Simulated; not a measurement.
Band structure of MgSiH2O4 (P1, 8 atoms in the cell).

```xyz
8
Lattice="4.2827 0.0000 0.0000 0.0000 2.8563 0.0000 -0.2637 0.0000 4.7704" Properties=species:S:1:pos:R:3 pbc="T T T"
Mg     1.9825     1.3873     2.4207
Si    -0.0012     0.0463     0.0732
H     -0.1302    -0.0180     2.3885
H      2.1475     1.4387    -0.0594
O      3.3001     0.0447     3.2181
O      0.7486    -0.0044     1.5145
O      3.1403     1.3890     0.5553
O      0.8695     1.4291     4.2002
```

Method: LDA (PW92), PAW files made with PBE (plane waves).

Settings: kpoints.mp_grid.grid = 5 8 5; hamiltonian.xc = lda; hamiltonian.pseudopotentials = {kind: paw} (the program's default PAW files); scf.occupations.method = fixed; kpoints.band_path.npoints = 8.

The starting cell comes from a database of computed structures (which also holds hypothetical and non-ambient phases and stackings), without a prior relaxation at this level. Its atoms were displaced at random from the sites of space group no. 10.

**Question.** Predict the gap along the standard path and the places of the band edges.

**Answer.** The gap along the path is 4.83 eV, from Y to Γ; the smallest direct gap on it is 4.95 eV.

Levels in eV from the top of the valence band on the path, bands 17 to 24:
| point | 17 | 18 | 19 | 20 | 21 | 22 | 23 | 24 |
|---|---|---|---|---|---|---|---|---|
| Γ | -0.76 | -0.57 | -0.32 | -0.11 | 4.83 | 7.70 | 8.87 | 11.29 |
| Y | -1.14 | -1.05 | -0.83 | 0.00 | 6.83 | 7.36 | 9.51 | 10.38 |
| H | -1.80 | -1.11 | -0.16 | -0.11 | 7.23 | 7.43 | 8.93 | 10.07 |
| C | -1.81 | -1.11 | -0.16 | -0.11 | 7.24 | 7.42 | 8.98 | 10.03 |
| E | -1.55 | -1.46 | -1.17 | -0.96 | 7.27 | 9.36 | 10.21 | 10.39 |
| M1 | -1.55 | -1.46 | -1.18 | -0.94 | 7.28 | 9.35 | 10.21 | 10.40 |
| A | -1.88 | -1.77 | -0.89 | -0.52 | 8.62 | 9.65 | 10.66 | 11.00 |
| X | -1.05 | -0.76 | -0.72 | -0.19 | 6.76 | 7.56 | 8.43 | 9.37 |
| H1 | -1.80 | -1.11 | -0.16 | -0.11 | 7.23 | 7.43 | 8.93 | 10.07 |

Keys are those of the program.
